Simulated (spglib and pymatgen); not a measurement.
Film: ReRh3, P6₃/mmc (No. 194), a = b = 5.4505 Å, c = 4.3335 Å, α = β = 90.00°, γ = 120.00°.

Substrate: MgO, Fm-3m (No. 225), a = b = c = 4.1940 Å, α = β = γ = 90.00°; face (001).

How well do low-index faces of ReRh3 match MgO (001)? Give a small common cell within about 3 % in length and 1 % in angle.

Several could match; the one computed here: lattice matching after Zur and McGill, cells up to 250 Å², about 3 % in length and 1 % in angle, strain as put on the film; geometry alone, chemistry at the interface ignored.

| film face | film meshes | substrate meshes | area (Å²) | side 1 (Å) | side 2 (Å) | angle (°) | strain 1 (%) | strain 2 (%) |
|---|---|---|---|---|---|---|---|---|
| (001) | 5 | 15 | 131.9 | 9.38 | 14.83 | 71.6 | -0.7 | +2.8 |
| (100) | 10 | 26 | 228.7 | 10.69 | 21.39 | 90.0 | -1.9 | -1.3 |
| (110) | 4 | 19 | 167.1 | 10.69 | 15.97 | 78.1 | +2.9 | -0.6 |
| (101) | 5 | 21 | 184.7 | 10.69 | 17.29 | 87.3 | +2.9 | +2.8 |

MgO: Structure: Materials Project mp-1265, relaxed with DFT.

The structure is the DFT-relaxed one (GGA, GGA+U or r2SCAN) of Materials Project entry mp-867865. Analysis: spglib and pymatgen, 0.01 Å.
